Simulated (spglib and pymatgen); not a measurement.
## MgPd structure problem

```
MgPd
1.0
    3.15538     0.00000     0.00000
    0.00000     3.15538     0.00000
    0.00000     0.00000     3.15538
Mg Pd
1 1
Direct
  0.00000   0.00000   0.00000
  0.50000   0.50000   0.50000
```

**Question.** Give the reciprocal lattice vectors (with 2π) and the volume of the Brillouin zone.

**Answer.** rows in 1/Å:
```
1.9913  0.0000  0.0000
0.0000  1.9913  0.0000
0.0000  0.0000  1.9913
```

Zone volume 7.896 Å⁻³.

**Question.** Reduce the Γ-centred 14×14×14 Monkhorst–Pack mesh by symmetry and time reversal: how many points are left?

**Answer.** 120 of 2744.

Coordinates from mp-506 of the Materials Project (computed, not measured). By spglib and pymatgen, symprec 0.01 Å.
